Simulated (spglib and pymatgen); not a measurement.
```cif
data_B2ErIr3
_chemical_formula_sum 'Er1 B2 Ir3'
_space_group_name_H-M_alt 'P6/mmm'
_space_group_IT_number 191
_space_group_name_Hall '-P 6 2'
_cell_length_a 5.41599
_cell_length_b 5.41599
_cell_length_c 3.14623
_cell_angle_alpha 90.000
_cell_angle_beta 90.000
_cell_angle_gamma 120.000
loop_
_atom_site_label
_atom_site_type_symbol
_atom_site_symmetry_multiplicity
_atom_site_Wyckoff_symbol
_atom_site_fract_x
_atom_site_fract_y
_atom_site_fract_z
_atom_site_occupancy
Er1 Er 1 a 0.00000 0.00000 0.00000 1
B1 B 2 c 0.33333 0.66667 0.00000 1
Ir1 Ir 3 g 0.50000 0.50000 0.50000 1
```

Task: Decompose the zone-centre vibrations into irreducible representations and say which are IR or Raman active.

Result: Point group 6/mmm, 6 atoms in the primitive cell, 18 modes. Γ = B1g + E2g + 3A2u + B1u + B2u + 4E1u + E2u. Acoustic: A2u + E1u. IR active: 2A2u + 3E1u. Raman active: E2g. Silent: B1g + B1u + B2u + E2u. (Labels as in phonopy's character tables, standard setting.)

Task: State what symmetry allows for the dielectric, piezoelectric and elastic tensors.

Result: 
| Property | Value |
|---|---|
| Point group | 6/mmm |
| Centre of inversion | yes |
| Chiral (Sohncke) group | no |
| Spontaneous polarisation | forbidden |
| Dielectric tensor | 2 independent; non-zero ε11, ε22, ε33 |
| Piezoelectric tensor | all zero |
| Elastic tensor | 5 independent; non-zero C11, C12, C13, C22, C23, C33, C44, C55, C66 |

(Cartesian frame: a along x, b in the xy plane; Voigt indices.)

The structure is the DFT-relaxed one (GGA, GGA+U or r2SCAN) of Materials Project entry mp-5197. By spglib and pymatgen, symprec 0.01 Å.
